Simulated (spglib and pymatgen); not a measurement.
Space group C2/c (No. 15); a = 25.8434 Å, b = 7.9215 Å, c = 12.8231 Å, α = γ = 90.00°, β = 99.59°

```tsv
atom	site	symmetry	x	y	z
Rb	8f	1	0.0499	0.2527	0.4338
Rb	8f	1	0.3373	0.3128	0.1953
Rb	8f	1	0.1540	0.3165	0.1469
Y	4e	2	0.0000	0.2072	0.7500
Y	4d	-1	0.2500	0.2500	0.5000
Cl	8f	1	0.3305	0.0537	0.5780
Cl	8f	1	0.0604	0.5655	0.1797
Cl	8f	1	0.1789	0.0295	0.5341
Cl	8f	1	0.2506	0.1129	0.3112
Cl	8f	1	0.0613	0.0413	0.2040
Cl	8f	1	0.4434	0.2819	0.0610
```

Q: How many optical modes are there at Γ, of which symmetry, and which show in IR and Raman spectra?

A: Point group 2/m, 40 atoms in the primitive cell, 120 modes. Γ = 28Ag + 29Bg + 31Au + 32Bu. Acoustic: Au + 2Bu. IR active: 30Au + 30Bu. Raman active: 28Ag + 29Bg. Silent: none. (Labels as in phonopy's character tables, standard setting.)

Structure: Materials Project mp-574571, relaxed with DFT. Worked out with spglib and pymatgen to 0.01 Å.
